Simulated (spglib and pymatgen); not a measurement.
A powder of K$_{2}$RbMn$_{2}$F$_{7}$ is tetragonal.

Simulated powder pattern, Ag Kα, λ = 0.560885 Å (kinematic, ideal powder, no thermal factors, no anomalous dispersion; the 18 strongest lines at most, above 1 %, up to 2θ = 30°):

| 2θ (°) | I/Imax (%) |
|---|---|
| 2.92 | 59 |
| 8.70 | 11 |
| 10.49 | 100 |
| 10.63 | 73 |
| 12.14 | 11 |
| 12.71 | 15 |
| 13.80 | 26 |
| 14.65 | 33 |
| 15.05 | 71 |
| 18.13 | 26 |
| 18.38 | 43 |
| 21.06 | 41 |
| 21.34 | 23 |
| 23.83 | 9.8 |
| 23.90 | 13 |
| 25.99 | 19 |
| 28.14 | 12 |
| 28.31 | 11 |

Question: What lattice and cell parameters give these lines?

Answer: Centring I, a = b = 4.284 Å, c = 21.995 Å, α = β = γ = 90.00°. Lines: 2.92° (002), 8.70° (103), 10.49° (105), 10.63° (110), 12.14° (114), 12.71° (107), 13.80° (116), 14.65° (0 0 10), 15.05° (200), 18.13° (1 1 10), 18.38° (215), 21.06° (2 0 10), 21.34° (220), 23.83° (305), 23.90° (310), 25.99° (2 2 10), 28.14° (3 1 10), 28.31° (325). The structure behind the pattern has space group I4/mmm (No. 139); the lines alone need not fix it.

Structure: Materials Project mp-558227, relaxed with DFT. By spglib and pymatgen, symprec 0.01 Å.
